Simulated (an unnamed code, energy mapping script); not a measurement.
# Spin model of LiMnTe2 from collinear orders, part 2 of 3

How strongly do the moments of LiMnTe2 couple under PBE+U (4 eV)? The plan is to run several orders and fit a Heisenberg model.

PBE with U = 4 eV on Mn d, ortho-atomic projectors; plane waves, U on orthogonalised atomic orbitals unless named otherwise, collinear spin, no spin–orbit coupling.

So far. Step 4 (Run 1 (parallel; cell A, 8 atoms)): The run ends ferromagnetic.

### 5. Order 2: compensated +−, cell A of 8 atoms

This order reverses 4 of the 6 neighbours at 4.24 Å, 2 of the 2 neighbours at 7.21 Å and 4 of the 6 neighbours at 7.34 Å, counted for an average magnetic atom.

The input, input.yaml:

```yaml
crystal:
  lattice:
    - [-4.240675937, 0.0, 0.0]
    - [-1.0e-09, 7.345066182, 0.0]
    - [2.120337969, -3.672533091, -7.213493]
  atoms:
    - { symbol: Li, position: [0.6015145, 0.6015145, 0.203029] }
    - { symbol: Li, position: [0.1015145, 0.1015145, 0.203029] }
    - { symbol: Mn, position: [0.825615, 0.158948333, 0.65123], spin: 4.5 }
    - { symbol: Mn, position: [0.325615, 0.658948333, 0.65123], spin: -4.5 }
    - { symbol: Te, position: [0.501349, 0.834682333, 0.002698] }
    - { symbol: Te, position: [0.001349, 0.334682333, 0.002698] }
    - { symbol: Te, position: [0.2451715, 0.911838166, 0.490343] }
    - { symbol: Te, position: [0.7451715, 0.411838167, 0.490343] }
magnetization:
  spin_polarized: true
kpoints:
  mp_grid: { grid: [9, 6, 9] }
hamiltonian:
  xc: pbe
  hubbard:
    sites:
      - { species: Mn, l: d, u_eff: 4.0 }
      - { site: 2, l: d, u_eff: 4.0, starting_ns: [{ spin: up, occupation_matrix: mn2_major }, { spin: down, occupation_matrix: mn2_minor }] }
      - { site: 3, l: d, u_eff: 4.0, starting_ns: [{ spin: up, occupation_matrix: mn2_minor }, { spin: down, occupation_matrix: mn2_major }] }
    projectors: ortho-atomic
    occupation_matrices:
      mn2_major:
        matrix:
          - [0.986, 0.0, 0.0, 0.0, 0.0]
          - [0.0, 0.988, 0.0, 0.0, -0.005]
          - [0.0, 0.0, 0.988, -0.005, 0.0]
          - [0.0, 0.0, -0.005, 0.992, 0.0]
          - [0.0, -0.005, 0.0, 0.0, 0.992]
      mn2_minor:
        matrix:
          - [0.113, 0.0, 0.0, 0.0, 0.0]
          - [0.0, 0.076, 0.0, 0.0, 0.032]
          - [0.0, 0.0, 0.076, 0.032, 0.0]
          - [0.0, 0.0, 0.032, 0.057, 0.0]
          - [0.0, 0.032, 0.0, 0.0, 0.057]
scf:
  occupations: { method: fermi_dirac, width: 0.05 }
output:
  eigenvalues: true
  write_density: true
  write_potential: true
  elf: true
  volumetric_format: npy
```

The run is started by

```sh
$ dft run input.yaml --threads 4 --pin off --max-ram 8192MiB --backend cpu --events-out ev --progress --plain --runs-dir out
```

Numbers of over 12 decimals in the logs are rounded to 6 here.

What it wrote:

```text
[...]
Crystal: 8 atoms, lattice volume = 224.686 Å³
Basis set: ecut = 420 eV, 4391 PW (Γ)
Bands: 66, of which v1, the nominal top of the filled ones, is band 50 counted from 1 (49 counted from 0)
Symmetry: 2 space group operations
[...]
k-points: 140 of 486 (time reversal used)
[...]
Starting moments: Σ|m| = 9 μB on 2 of 8 sites
Starting magnetic order: antiferromagnet; a translation exchanges its spin sublattices: spin-degenerate at every k-point
[...]
WARN: the translation (0.5, 0.5, 0) carries every atom to within crystal.symmetry.tolerance of an atom of its element with the starting moment reversed, but both spin channels are solved: site 6 translated lies 1.00e-9 (fractional; 7.35e-9 Å) from site 7 (counted from 0 in this solve's list of atoms, which can differ from the deck's where the deck declares a space group, asks for a supercell or sets defects), and one [...]
SCF iter   1: F=—  HF=-36128.514117 eV  |F-HF|=—  |Δ(HF+E_count)|=         —  Δρ=4.33e-2 (↑4.33e-2 ↓4.33e-2)  dr2=1.83e1  dr2_m=1.86e-1  M=0.000 μB ∫|m|=8.498 μB  β_m=0.30  ethr=3.10e-3  ⟨swp⟩=6.7  Hψ=72173  notcnv=0  defer=237
[...]
SCF iter  13: F=-36126.986582 eV  HF=-36126.986582 eV  |F-HF|=2.40e-9  |Δ(HF+E_count)|=   1.14e-8  Δρ=2.21e-6 (↑2.21e-6 ↓2.02e-6)  dr2=3.94e-8  dr2_m=2.36e-9  M=-0.000 μB ∫|m|=10.204 μB  ethr=1.00e-10  ⟨swp⟩=10.5  Hψ=74988  notcnv=0
SCF 1 converged in 13 iterations: F = -36126.986582 eV  dr2 = 3.94e-8
[...]
SCF converged after 13 iterations
Magnetization: -0.0000 μB (50.0000 up, 50.0000 down)
Absolute magnetization: 10.2139 μB (∫|ρ↑−ρ↓|, with the PAW one-centre terms)
[...]
Per-site moments (μB) at R_I (Å): [(-0.00144126, 1.172743), (0.00144118, 1.172743), (4.278637, 1.045816), (-4.278637, 1.045816), (0.130858, 1.045816), (-0.130858, 1.045816), (-0.038768, 1.117665), (0.038767, 1.117665)]
Free energy (F): -36126.986582 eV
[...]
Internal energy: -36126.937092 eV  (E = F + TS)
E sigma→0 (E₀):  -36126.961837 eV
Entropy (-TS):   -0.049490 eV (-6.186 meV/atom)
Fermi energy:    6.162640 eV
[...]
--- Specified on-site occupations, and those of the state reported ---
  electrons in the specified blocks: 10.6500 specified, 10.6625 found
[...]
--- Band table (eV; the first three rows and the last of 280) ---
  k-point 0 ↑: bands = [... 46 lower, 6.0208, 6.0781, 6.3236, 6.6688, 6.7778, 8.8593, 9.0484, 9.1574, ... 12 higher]
  k-point 1 ↑: bands = [... 46 lower, 5.9967, 6.1069, 6.1843, 6.6635, 6.7839, 8.8574, 9.0415, 9.1437, ... 12 higher]
  k-point 2 ↑: bands = [... 46 lower, 5.7738, 6.0359, 6.1726, 6.6491, 6.8011, 8.8647, 8.9699, 9.2251, ... 12 higher]
  k-point 139 ↓: bands = [... 46 lower, 5.0920, 5.3417, 5.5371, 5.8922, 6.1533, 8.5931, 8.7169, 8.9919, ... 12 higher]
Occupation matrices written to <dir>
```

It took 2.5 min on 4 threads of Arm Neoverse V2, shared host; peak memory 3.2 GiB; 10 min of CPU time.

Spin moment in the sphere by atom:

```csv
atom,spin moment in the sphere (μB)
Li1,0.00
Li2,0.00
Mn3,4.28
Mn4,-4.28
Te5,0.13
Te6,-0.13
Te7,-0.04
Te8,0.04
```

The run ends antiferromagnetic, 65.21 meV a magnetic atom above the parallel order of its cell (energies taken at zero occupation width, not the printed F).

Spin density in the ab plane at fractional z = 0.003, with atoms of Te within 0.2 Å of it.

Values in units of 1e-2 e/Å³, 24 rows by 14 columns, each cell a mean:
```
 0.0  0.2  0.6  1.2  1.8  2.1  1.9  1.7  1.9  2.1  1.7  1.0  0.4  0.1
 0.0  0.2  0.8  1.8  2.8  2.5  1.6  1.3  1.9  2.8  2.5  1.5  0.6  0.1
 0.0  0.3  1.1  2.5  3.4  2.1  0.9  0.7  1.1  2.7  3.3  2.1  0.8  0.2
 0.0  0.3  1.3  2.7  3.4  1.7  0.8  0.8  0.9  2.4  3.4  2.3  0.9  0.2
 0.1  0.3  1.1  2.5  3.3  1.9  0.8  0.7  1.0  2.6  3.2  2.0  0.8  0.2
 0.1  0.2  0.8  1.9  2.8  2.3  1.3  0.9  1.5  2.7  2.6  1.5  0.6  0.2
 0.0  0.2  0.5  1.1  1.8  2.1  1.8  1.6  1.9  2.1  1.6  0.9  0.4  0.1
 0.0  0.1  0.3  0.6  0.9  1.2  1.3  1.3  1.3  1.1  0.8  0.5  0.2  0.0
-0.1  0.0  0.1  0.2  0.4  0.6  0.6  0.7  0.6  0.5  0.3  0.2  0.0 -0.1
-0.2 -0.2 -0.2 -0.1  0.1  0.2  0.3  0.3  0.2  0.1  0.0 -0.1 -0.2 -0.2
-0.5 -0.5 -0.5 -0.3 -0.2  0.0  0.1  0.1  0.1 -0.1 -0.2 -0.4 -0.5 -0.5
-1.2 -1.2 -1.1 -0.9 -0.5 -0.2  0.0  0.0 -0.1 -0.3 -0.6 -0.9 -1.2 -1.2
-1.7 -1.9 -2.0 -1.6 -0.9 -0.4 -0.1  0.0 -0.1 -0.5 -1.1 -1.7 -2.0 -1.8
-1.2 -1.8 -2.8 -2.6 -1.6 -0.6 -0.1  0.0 -0.2 -0.9 -1.9 -2.8 -2.5 -1.6
-0.7 -1.1 -2.7 -3.2 -2.0 -0.8 -0.2  0.0 -0.3 -1.1 -2.5 -3.4 -2.1 -0.9
-0.8 -0.9 -2.4 -3.4 -2.3 -0.9 -0.2  0.0 -0.3 -1.3 -2.8 -3.4 -1.7 -0.8
-0.7 -1.0 -2.5 -3.2 -2.1 -0.8 -0.2  0.0 -0.3 -1.1 -2.5 -3.3 -1.9 -0.8
-0.9 -1.6 -2.7 -2.6 -1.5 -0.6 -0.2 -0.1 -0.2 -0.8 -1.9 -2.8 -2.3 -1.3
-1.6 -1.9 -2.1 -1.6 -0.9 -0.4 -0.1  0.0 -0.2 -0.5 -1.1 -1.8 -2.1 -1.8
-1.3 -1.3 -1.2 -0.8 -0.5 -0.2  0.0  0.0 -0.1 -0.3 -0.6 -1.0 -1.2 -1.3
-0.7 -0.6 -0.5 -0.3 -0.1  0.0  0.1  0.1  0.0 -0.1 -0.2 -0.4 -0.5 -0.6
-0.3 -0.2 -0.2  0.0  0.1  0.2  0.2  0.2  0.2  0.1  0.0 -0.1 -0.2 -0.3
-0.1  0.0  0.1  0.3  0.4  0.5  0.6  0.6  0.6  0.5  0.4  0.2  0.0 -0.1
 0.0  0.1  0.3  0.6  0.9  1.1  1.1  1.1  1.1  1.0  0.8  0.5  0.2  0.0
```
Columns run along a (4.2 Å), rows up along b (7.3 Å). Atoms in or near the plane, at fractional coordinates: Te at (0.50, 0.83), Te at (0.00, 0.33).

ELF in the ab plane at fractional z = 0.003, with atoms of Te within 0.2 Å of it. It is the smooth field of the valence electrons, not physical close to the nuclei.

Values, 24 rows by 14 columns, each cell a mean:
```
0.11 0.21 0.48 0.66 0.68 0.58 0.52 0.50 0.54 0.62 0.69 0.63 0.38 0.17
0.14 0.30 0.61 0.70 0.60 0.47 0.36 0.31 0.39 0.52 0.64 0.70 0.51 0.23
0.16 0.35 0.65 0.66 0.52 0.29 0.09 0.04 0.13 0.39 0.56 0.69 0.57 0.28
0.15 0.35 0.65 0.62 0.48 0.20 0.02 0.02 0.05 0.31 0.53 0.66 0.57 0.27
0.12 0.31 0.61 0.62 0.49 0.25 0.06 0.02 0.09 0.36 0.53 0.65 0.52 0.23
0.09 0.23 0.54 0.63 0.55 0.42 0.27 0.21 0.31 0.47 0.58 0.64 0.44 0.17
0.06 0.14 0.40 0.61 0.63 0.55 0.50 0.48 0.51 0.58 0.64 0.57 0.30 0.10
0.04 0.07 0.22 0.44 0.61 0.66 0.65 0.64 0.65 0.66 0.57 0.37 0.15 0.06
0.06 0.06 0.11 0.22 0.41 0.58 0.65 0.67 0.64 0.53 0.35 0.18 0.08 0.06
0.23 0.20 0.16 0.14 0.18 0.28 0.37 0.41 0.36 0.25 0.16 0.14 0.17 0.21
0.52 0.48 0.39 0.27 0.18 0.15 0.16 0.16 0.15 0.15 0.20 0.31 0.43 0.50
0.62 0.64 0.65 0.57 0.40 0.21 0.11 0.09 0.13 0.27 0.46 0.61 0.65 0.63
0.52 0.55 0.62 0.68 0.61 0.37 0.16 0.11 0.21 0.46 0.65 0.68 0.59 0.54
0.29 0.37 0.51 0.63 0.70 0.51 0.24 0.14 0.31 0.61 0.70 0.59 0.46 0.34
0.05 0.14 0.39 0.56 0.69 0.57 0.27 0.16 0.35 0.65 0.66 0.52 0.30 0.10
0.02 0.04 0.31 0.52 0.66 0.57 0.27 0.15 0.35 0.65 0.62 0.48 0.19 0.02
0.02 0.09 0.36 0.53 0.65 0.52 0.23 0.13 0.31 0.61 0.62 0.49 0.25 0.06
0.21 0.31 0.47 0.58 0.64 0.44 0.17 0.09 0.23 0.54 0.63 0.55 0.42 0.27
0.48 0.51 0.58 0.64 0.57 0.30 0.10 0.06 0.14 0.40 0.60 0.62 0.55 0.50
0.64 0.66 0.66 0.58 0.38 0.15 0.06 0.04 0.07 0.22 0.45 0.62 0.66 0.65
0.66 0.63 0.51 0.34 0.17 0.09 0.06 0.06 0.07 0.11 0.22 0.40 0.56 0.64
0.43 0.37 0.26 0.17 0.13 0.15 0.19 0.21 0.18 0.14 0.14 0.19 0.30 0.39
0.15 0.15 0.16 0.22 0.33 0.45 0.52 0.53 0.50 0.41 0.29 0.19 0.15 0.15
0.09 0.13 0.25 0.44 0.59 0.65 0.64 0.63 0.64 0.64 0.55 0.38 0.20 0.11
```
Columns run along a (4.2 Å), rows up along b (7.3 Å). Atoms in or near the plane, at fractional coordinates: Te at (0.50, 0.83), Te at (0.00, 0.33).

### 6. Parallel start in cell B (8 atoms)

The parallel order again, as the reference for this cell.

This run holds the same structure in another cell (b 7.345 → 4.241 Å, c 8.368 → 14.427 Å, α 116.0 → 90.0°, β 104.7 → 90.0°, γ 90.0 → 120.0°).

The input, input.yaml:

```yaml
crystal:
  lattice:
    - [4.240675937, 0.0, 0.0]
    - [-2.120337969, 3.672533091, 0.0]
    - [0.0, 0.0, 14.426986]
  atoms:
    - { symbol: Li, position: [0.0, 0.0, 0.3984855] }
    - { symbol: Li, position: [0.0, 0.0, 0.8984855] }
    - { symbol: Mn, position: [0.333333333, 0.666666667, 0.174385], spin: 4.5 }
    - { symbol: Mn, position: [0.333333333, 0.666666667, 0.674385], spin: 4.5 }
    - { symbol: Te, position: [0.333333333, 0.666666667, 0.498651] }
    - { symbol: Te, position: [0.333333333, 0.666666667, 0.998651] }
    - { symbol: Te, position: [0.666666667, 0.333333333, 0.2548285] }
    - { symbol: Te, position: [0.666666667, 0.333333333, 0.7548285] }
magnetization:
  spin_polarized: true
kpoints:
  mp_grid: { grid: [10, 10, 3] }
hamiltonian:
  xc: pbe
  hubbard:
    sites:
      - { species: Mn, l: d, u_eff: 4.0 }
      - { site: 2, l: d, u_eff: 4.0, starting_ns: [{ spin: up, occupation_matrix: mn2_major }, { spin: down, occupation_matrix: mn2_minor }] }
      - { site: 3, l: d, u_eff: 4.0, starting_ns: [{ spin: up, occupation_matrix: mn2_major }, { spin: down, occupation_matrix: mn2_minor }] }
    projectors: ortho-atomic
    occupation_matrices:
      mn2_major:
        matrix:
          - [0.986, 0.0, 0.0, 0.0, 0.0]
          - [0.0, 0.988, 0.0, 0.0, -0.005]
          - [0.0, 0.0, 0.988, -0.005, 0.0]
          - [0.0, 0.0, -0.005, 0.992, 0.0]
          - [0.0, -0.005, 0.0, 0.0, 0.992]
      mn2_minor:
        matrix:
          - [0.113, 0.0, 0.0, 0.0, 0.0]
          - [0.0, 0.076, 0.0, 0.0, 0.032]
          - [0.0, 0.0, 0.076, 0.032, 0.0]
          - [0.0, 0.0, 0.032, 0.057, 0.0]
          - [0.0, 0.032, 0.0, 0.0, 0.057]
scf:
  occupations: { method: fermi_dirac, width: 0.05 }
output:
  eigenvalues: true
```

What it wrote:

```text
[...]
Crystal: 8 atoms, lattice volume = 224.686 Å³
Basis set: ecut = 420 eV, 4387 PW (Γ)
Bands: 66, of which v1, the nominal top of the filled ones, is band 50 counted from 1 (49 counted from 0)
Symmetry: 12 space group operations
[...]
k-points: 36 of 300 (time reversal used)
[...]
Starting moments: Σ|m| = 9 μB on 2 of 8 sites
[...]
k-point 0 ↑: bands = [... 46 lower, 4.9864, 6.4500, 6.4500, 6.5837, 6.5837, 6.8876, 7.0971, 7.0971, ... 12 higher]
  k-point 1 ↑: bands = [... 46 lower, 5.5278, 6.4040, 6.4790, 6.4790, 6.5448, 6.5448, 7.1322, 7.1322, ... 12 higher]
  k-point 2 ↑: bands = [... 46 lower, 4.9929, 5.8334, 6.0826, 6.2581, 6.4466, 6.6531, 6.7412, 6.8547, ... 12 higher]
  k-point 35 ↓: bands = [... 46 lower, 8.5002, 8.5044, 8.7697, 8.8353, 8.9082, 8.9970, 9.3330, 9.3454, ... 12 higher]
Occupation matrices written to <dir>
[key lines of the parts left out:]
SCF converged after 13 iterations
Magnetization: 8.3239 μB (54.1620 up, 45.8380 down)
Free energy (F): -36127.113294 eV
Fermi energy:    6.283612 eV
```

Run time: 34 s. Hardware: 4 threads; peak memory 1.2 GiB; 2.2 min of CPU time.

The run ends ferromagnetic. For each magnetic atom its energy differs from the parallel run of the first cell by -0.89 meV, an error that one common reference would have brought in.

### 7. Run 4 (compensated +−; cell B, 8 atoms)

This order reverses 0 of the 6 neighbours at 4.24 Å, 2 of the 2 neighbours at 7.21 Å and 0 of the 6 neighbours at 7.34 Å, counted for an average magnetic atom.

input.yaml: that of step 6 with these lines changed.

```diff
@@ -9,3 +9,3 @@
     - { symbol: Mn, position: [0.333333333, 0.666666667, 0.174385], spin: 4.5 }
-    - { symbol: Mn, position: [0.333333333, 0.666666667, 0.674385], spin: 4.5 }
+    - { symbol: Mn, position: [0.333333333, 0.666666667, 0.674385], spin: -4.5 }
     - { symbol: Te, position: [0.333333333, 0.666666667, 0.498651] }
@@ -24,3 +24,3 @@
       - { site: 2, l: d, u_eff: 4.0, starting_ns: [{ spin: up, occupation_matrix: mn2_major }, { spin: down, occupation_matrix: mn2_minor }] }
-      - { site: 3, l: d, u_eff: 4.0, starting_ns: [{ spin: up, occupation_matrix: mn2_major }, { spin: down, occupation_matrix: mn2_minor }] }
+      - { site: 3, l: d, u_eff: 4.0, starting_ns: [{ spin: up, occupation_matrix: mn2_minor }, { spin: down, occupation_matrix: mn2_major }] }
     projectors: ortho-atomic
```

What it wrote:

```text
[...]
Crystal: 8 atoms, lattice volume = 224.686 Å³
Basis set: ecut = 420 eV, 4387 PW (Γ)
Bands: 66, of which v1, the nominal top of the filled ones, is band 50 counted from 1 (49 counted from 0)
Symmetry: 6 space group operations
[...]
k-points: 36 of 300 (time reversal used)
[...]
Starting moments: Σ|m| = 9 μB on 2 of 8 sites
[...]
k-point 0 ↑: bands = [... 46 lower, 6.4081, 6.5452, 6.5452, 7.1167, 7.1167, 9.0832, 9.0832, 9.1861, ... 12 higher]
  k-point 1 ↑: bands = [... 46 lower, 6.4078, 6.5457, 6.5457, 7.1165, 7.1165, 9.0812, 9.0823, 9.0823, ... 12 higher]
  k-point 2 ↑: bands = [... 46 lower, 6.2548, 6.3041, 6.4541, 6.6611, 7.0420, 8.9868, 9.0767, 9.2758, ... 12 higher]
  k-point 35 ↓: bands = [... 46 lower, 4.5555, 4.9932, 5.1096, 5.3931, 5.8058, 8.5147, 8.8302, 8.9621, ... 12 higher]
Occupation matrices written to <dir>
[key lines of the parts left out:]
SCF converged after 13 iterations
Magnetization: 0.0000 μB (50.0000 up, 50.0000 down)
Free energy (F): -36127.039015 eV
Fermi energy:    6.236906 eV
```

Elapsed: 18 s, on 4 threads; peak memory 1.1 GiB.

The run ends antiferromagnetic, 39.92 meV a magnetic atom above the parallel order of its cell (energies taken at zero occupation width, not the printed F).

### 8. Order 5: parallel, cell C of 12 atoms

The parallel order again, as the reference for this cell.

The input, input.yaml:

```yaml
crystal:
  lattice:
    - [0.0, 0.0, -7.213493]
    - [-1.0e-09, 7.345066182, 0.0]
    - [6.361013906, -3.672533091, 0.0]
  atoms:
    - { symbol: Li, position: [0.203029, 0.0, 0.0] }
    - { symbol: Li, position: [0.203029, 0.333333333, 0.666666667] }
    - { symbol: Li, position: [0.203029, 0.666666667, 0.333333333] }
    - { symbol: Mn, position: [0.65123, 0.333333333, 0.0], spin: 4.5 }
    - { symbol: Mn, position: [0.65123, 0.666666667, 0.666666666], spin: 4.5 }
    - { symbol: Mn, position: [0.65123, 0.0, 0.333333333], spin: 4.5 }
    - { symbol: Te, position: [0.002698, 0.333333333, 0.0] }
    - { symbol: Te, position: [0.002698, 0.666666667, 0.666666666] }
    - { symbol: Te, position: [0.002698, 0.0, 0.333333333] }
    - { symbol: Te, position: [0.490343, 0.333333333, 0.333333334] }
    - { symbol: Te, position: [0.490343, 0.666666667, 0.0] }
    - { symbol: Te, position: [0.490343, 0.0, 0.666666667] }
magnetization:
  spin_polarized: true
kpoints:
  mp_grid: { grid: [5, 6, 6] }
hamiltonian:
  xc: pbe
  hubbard:
    sites:
      - { species: Mn, l: d, u_eff: 4.0 }
      - { site: 3, l: d, u_eff: 4.0, starting_ns: [{ spin: up, occupation_matrix: mn2_major }, { spin: down, occupation_matrix: mn2_minor }] }
      - { site: 4, l: d, u_eff: 4.0, starting_ns: [{ spin: up, occupation_matrix: mn2_major }, { spin: down, occupation_matrix: mn2_minor }] }
      - { site: 5, l: d, u_eff: 4.0, starting_ns: [{ spin: up, occupation_matrix: mn2_major }, { spin: down, occupation_matrix: mn2_minor }] }
    projectors: ortho-atomic
    occupation_matrices:
      mn2_major:
        matrix:
          - [0.986, 0.0, 0.0, 0.0, 0.0]
          - [0.0, 0.988, 0.0, 0.0, -0.005]
          - [0.0, 0.0, 0.988, -0.005, 0.0]
          - [0.0, 0.0, -0.005, 0.992, 0.0]
          - [0.0, -0.005, 0.0, 0.0, 0.992]
      mn2_minor:
        matrix:
          - [0.113, 0.0, 0.0, 0.0, 0.0]
          - [0.0, 0.076, 0.0, 0.0, 0.032]
          - [0.0, 0.0, 0.076, 0.032, 0.0]
          - [0.0, 0.0, 0.032, 0.057, 0.0]
          - [0.0, 0.032, 0.0, 0.0, 0.057]
scf:
  occupations: { method: fermi_dirac, width: 0.05 }
output:
  eigenvalues: true
```

What it wrote:

```text
[...]
Crystal: 12 atoms, lattice volume = 337.029 Å³
Basis set: ecut = 420 eV, 6625 PW (Γ)
Bands: 99, of which v1, the nominal top of the filled ones, is band 75 counted from 1 (74 counted from 0)
Symmetry: 18 space group operations
[...]
k-points: 27 of 180 (time reversal used)
[...]
Starting moments: Σ|m| = 13.5 μB on 3 of 12 sites
[...]
k-point 0 ↑: bands = [... 71 lower, 4.5419, 4.5419, 4.7326, 4.7326, 5.1181, 5.1181, 5.1648, 5.1648, ... 20 higher]
  k-point 1 ↑: bands = [... 71 lower, 4.2292, 4.3190, 4.6523, 4.7621, 5.2309, 5.3540, 5.4805, 5.5779, ... 20 higher]
  k-point 2 ↑: bands = [... 71 lower, 4.1585, 4.2311, 4.7531, 4.9039, 5.0705, 5.3503, 5.5650, 5.8513, ... 20 higher]
  k-point 26 ↓: bands = [... 71 lower, 8.4476, 8.9035, 8.9035, 8.9035, 9.1813, 9.1813, 9.1813, 9.3971, ... 20 higher]
Occupation matrices written to <dir>
[key lines of the parts left out:]
SCF converged after 13 iterations
Magnetization: 12.5494 μB (81.2747 up, 68.7253 down)
Free energy (F): -54190.666043 eV
Fermi energy:    6.270725 eV
```

Elapsed: 72 s, on 4 threads; peak memory 1.9 GiB; 4.7 min of CPU time.

The run ends ferromagnetic. For each magnetic atom its energy differs from the parallel run of the first cell by 0.73 meV, an error that one common reference would have brought in.

(Continued in part 3 of 3.)

[Logs and program files are shortened in this print: banners, set-up blocks, solver, clock and traceback lines can be left out without a mark of their own.]

[Logs are printed without paths, hosts, clocks, repeated set-up lines and the standing remarks that a program may print on its own settings, such as how far it seeks lower states.]

[Hosts, paths, dates, database ids (printed as entryN), source tags and the programs' standing remarks are cut or masked in the printed files.]

[Where a cell is said to come from a database of computed structures, the database is the Materials Project.]
